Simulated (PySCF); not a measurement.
All values below come from PySCF with ωB97X-D3(BJ)/def2-TZVP // PBE0-D3(BJ)/def2-TZVP. Isolated molecules, 0 K electronic values unless said otherwise. 

Reference species (SMILES): `[Br][Al][Br]` (neutral, multiplicity 2).

```yaml
dipole_moment: 1.40 D
```

Changed species: `[Al]([NH2])[NH2]` (radical fragment; the reference has radical fragment).

Q: Predict the effect on the dipole moment.

A: the dipole moment decreases by 0.55 D, to 0.85 D.
